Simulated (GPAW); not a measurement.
Band structure of MgGa2 (C2/m, 6 atoms in the cell).

```xyz
6
Lattice="5.4375 -1.5934 0.0000 5.4375 1.5934 0.0000 -2.0943 0.0000 6.7362" Properties=species:S:1:pos:R:3 pbc="T T T"
Mg     2.9473     0.0000     3.1469
Mg     5.8334     0.0000     3.5893
Ga     7.2318     0.0000     0.8779
Ga     1.5489     0.0000     5.8584
Ga    10.1870     0.0000     1.2467
Ga    -1.4063     0.0000     5.4895
```

Method: LDA (Perdew-Wang 92), GPAW PAW datasets LDA (gpaw-data 1.0.1) (plane waves; GPAW).

Settings: mode = pw; ecut = 800 eV; xc = LDA; kpts = 5 5 3; mesh shift (steps) = 0 0 0; occupations.name = fermi-dirac; occupations.width = 0.05 eV; nbands = -12; convergence.forces = 0.001 eV/Å; symmetry.symmorphic = false; symmetry.tolerance = 0.0005; maxiter = 150; bandpath_npoints = 40.

The starting cell comes from a database of computed structures (which also holds hypothetical and non-ambient phases and stackings), without a prior relaxation at this level.

Levels in eV from the Fermi level, bands 12 to 19:
```
point     12     13     14     15     16     17     18    19
-----  -----  -----  -----  -----  -----  -----  -----  ----
Γ      -5.16  -4.73  -2.99  -2.56   1.88   1.98   3.44  3.54
Y      -6.05  -3.35  -3.25   1.53   1.53   2.10   3.06  3.22
F      -4.99  -4.72  -2.78  -0.70   1.22   1.57   2.40  3.24
L      -6.26  -2.66  -2.35   1.07   1.32   1.40   1.56  3.92
Z      -4.83  -2.35  -2.09  -2.01  -1.64  -0.11   0.52  5.04
N      -4.32  -3.17  -2.98  -1.15  -0.77   0.63   1.17  1.32
M      -3.71  -2.75  -2.59  -1.46  -1.39  -0.89  -0.51  1.54
```

Bands cross the Fermi level along this path, so the cell is metallic at this level.
